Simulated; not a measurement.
Worked example: self-consistent single point of MgSe (I4mm, 2 atoms in the cell) in the unnamed code.

Computed with PBE, PAW files (plane waves; the unnamed code).

```yaml
crystal:
  lattice:
    - [0.00000, 2.74365, 2.74365]
    - [2.74365, 0.00000, 2.74365]
    - [2.74365, 2.74365, 0.00000]
  atoms:
    - { symbol: Mg, position: [0.00911, 0.00911, 0.99089] }
    - { symbol: Se, position: [0.50000, 0.50000, 0.50000] }
```

Reference input (self-consistent single point, DFT, PBE, plane waves, PAW files): basis.ecutwfc = 420 eV; kpoints.mp_grid.grid = 8 8 8; hamiltonian.xc = pbe; hamiltonian.pseudopotentials = {kind: paw} (the program's default PAW files); scf.occupations.method = fermi_dirac; scf.occupations.width = 0.02 eV. This run's input differs from it in these lines:

Input for the unnamed code:
```diff
@@ -9,3 +9,3 @@
 basis:
-  ecutwfc: 420.0 eV
+  ecutwfc: 170.0 eV
 kpoints:
```

The program printed (abridged):

```
SCF iter   1: F=—  HF=-7381.165863 eV  |F-HF|=—  |Δ(HF+E_count)|=         —  Δρ=4.74e-2  dr2=4.95e-1  ethr=1.91e-3  ⟨swp⟩=1.0  Hψ=5497  notcnv=0
all-band conjugate gradients solve this SCF's bands
preconditioner: auto → none
SCF iter   2: F=—  HF=-7379.126979 eV  |F-HF|=—  |Δ(HF+E_count)|=    2.04e0  Δρ=2.06e-2  dr2=1.68e-1  ethr=1.91e-3  ⟨swp⟩=2.4  Hψ=2027  notcnv=0
SCF iter   3: F=—  HF=-7378.900830 eV  |F-HF|=—  |Δ(HF+E_count)|=   2.26e-1  Δρ=6.17e-3  dr2=1.73e-2  ethr=6.47e-4  ⟨swp⟩=2.0  Hψ=2198  notcnv=0
SCF iter   4: F=—  HF=-7378.890692 eV  |F-HF|=—  |Δ(HF+E_count)|=   1.01e-2  Δρ=1.70e-3  dr2=4.91e-4  ethr=6.64e-5  ⟨swp⟩=2.0  Hψ=2020  notcnv=0
SCF iter   5: F=—  HF=-7378.890956 eV  |F-HF|=—  |Δ(HF+E_count)|=   2.65e-4  Δρ=2.16e-4  dr2=9.30e-6  ethr=1.89e-6  ⟨swp⟩=2.0  Hψ=1277  notcnv=0
SCF iter   6: F=—  HF=-7378.891208 eV  |F-HF|=—  |Δ(HF+E_count)|=   2.52e-4  Δρ=2.84e-5  dr2=3.71e-7  ethr=3.58e-8  ⟨swp⟩=2.2  Hψ=1645  notcnv=0
SCF iter   7: F=-7378.891208 eV  HF=-7378.891208 eV  |F-HF|=1.18e-8  |Δ(HF+E_count)|=   4.99e-9  Δρ=5.22e-6  dr2=1.74e-8  ethr=3.85e-10  ⟨swp⟩=5.1  Hψ=3912  notcnv=0
SCF 1 converged in 7 iterations: F = -7378.891208 eV  dr2 = 1.74e-8
Free energy (F): -7378.891208 eV
Internal energy: -7378.891208 eV  (E = F + TS)
E sigma→0 (E₀):  -7378.891208 eV
Fermi energy:    7.930781 eV
--- Forces (eV/Å), atoms counted from 1 ---
  atom   1  Mg    -0.00000000     0.00000000    -0.38216909
  atom   2  Se     0.00000000     0.00000000     0.38194191
--- Stress (GPa, compression-positive) ---
        3.570083       0.000000       0.000000
        0.000000       3.570083       0.000000
        0.000000       0.000000       3.664044
  P = ⅓ Tr σ = 3.6014 GPa (36.014 kbar)
  The stress holds the Pulay correction. Without it, at fixed plane waves, as pw.x and ABINIT print it: P = -257.6379 GPa
```

The run converged in 7 iterations. Against the reference run the free energy goes up by 8.24 eV/atom, the pressure goes from 0.77 to 3.60 GPa, the largest force goes from 0.111 to 0.382 eV/Å and the gap on the mesh goes from 1.791 to 1.913 eV.

The starting cell has typed, rounded lattice constants, without a prior relaxation at this level. Its lattice was rescaled by up to half a per cent. One atom was moved a little off its site on purpose. The unnamed code's pressure includes its estimate of the finite-basis (Pulay) stress. Without the estimate this run gives -257.64 GPa. The cutoff lies below the one recommended for these files.
